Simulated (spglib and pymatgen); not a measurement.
```cif
data_O16Si4Sr4Ti2
_chemical_formula_sum 'Sr4 Ti2 Si4 O16'
_space_group_name_H-M_alt 'P4bm'
_space_group_IT_number 100
_space_group_name_Hall 'P 4 -2ab'
_cell_length_a 8.48822
_cell_length_b 8.48822
_cell_length_c 5.10870
_cell_angle_alpha 90.000
_cell_angle_beta 90.000
_cell_angle_gamma 90.000
loop_
_atom_site_label
_atom_site_type_symbol
_atom_site_symmetry_multiplicity
_atom_site_Wyckoff_symbol
_atom_site_fract_x
_atom_site_fract_y
_atom_site_fract_z
_atom_site_occupancy
Sr1 Sr 4 c 0.32665 0.17335 0.99788 1
Ti1 Ti 2 a 0.00000 0.00000 0.55437 1
Si1 Si 4 c 0.12945 0.37055 0.53063 1
O1 O 2 b 0.00000 0.50000 0.65652 1
O2 O 4 c 0.12817 0.37183 0.21651 1
O3 O 8 d 0.08056 0.20526 0.67372 1
O4 O 2 a 0.00000 0.00000 0.22019 1
```

Problem. Describe the stacking of atomic layers parallel to (110) and the surface mesh of an ideal cut.

Solution. Surface mesh 5.109 Å × 12.004 Å, angle 90.0°, area 61.33 Å². The stacking repeats (up to a lateral shift) every 6.002 Å. Layers (atoms within 0.1 Å grouped), per mesh:

| layer | height (Å) | atoms | gap to next (Å) |
|---|---|---|---|
| 1 | 0.00 | O2 | 0.26 |
| 2 | 0.26 | O Si | 0.53 |
| 3 | 0.80 | Sr | 0.17 |
| 4 | 0.97 | O2 | 0.75 |
| 5 | 1.72 | O2 Ti2 | 0.75 |
| 6 | 2.46 | O2 | 0.17 |
| 7 | 2.64 | Sr | 0.53 |
| 8 | 3.17 | Si O | 0.26 |
| 9 | 3.43 | O2 | 1.29 |
| 10 | 4.72 | O4 Si2 Sr2 | 1.29 |

Coordinates from mp-1192641 of the Materials Project (computed, not measured). Analysis: spglib and pymatgen, 0.01 Å.
